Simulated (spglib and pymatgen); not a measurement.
**KTeO$_{4}$ in P2₁/c**

Space group P2₁/c (No. 14); a = 5.169 Å, b = 11.486 Å, c = 6.511 Å, α = 90.00°, β = 91.83°, γ = 90.00°

| atom | site | symmetry | x | y | z |
|---|---|---|---|---|---|
| K | 4e | 1 | 0.2392 | 0.3392 | 0.4892 |
| Te | 4e | 1 | 0.2506 | 0.5770 | 0.0066 |
| O | 4e | 1 | 0.0603 | 0.0463 | 0.3312 |
| O | 4e | 1 | 0.4381 | 0.4458 | 0.1602 |
| O | 4e | 1 | 0.5931 | 0.1810 | 0.2965 |
| O | 4e | 1 | 0.1016 | 0.8077 | 0.3303 |

**Question.** Describe the stacking of atomic layers parallel to (100) and the surface mesh of an ideal cut.

**Answer.** Surface mesh 6.511 Å × 11.486 Å, angle 90.0°, area 74.78 Å². The stacking repeats (up to a lateral shift) every 5.167 Å. Layers (atoms within 0.1 Å grouped), per mesh:

```csv
layer,height (Å),atoms,gap to next (Å)
1,0.03,Te2 K2,0.74
2,0.77,O2,0.21
3,0.98,O2,0.62
4,1.61,O2,0.21
5,1.82,O2,0.74
6,2.56,K2 Te2,0.84
7,3.40,O2,0.16
8,3.56,O2,0.64
9,4.20,O2,0.16
10,4.36,O2,0.84
```

Structure: Materials Project mp-1192052, relaxed with DFT. Worked out with spglib and pymatgen to 0.01 Å.
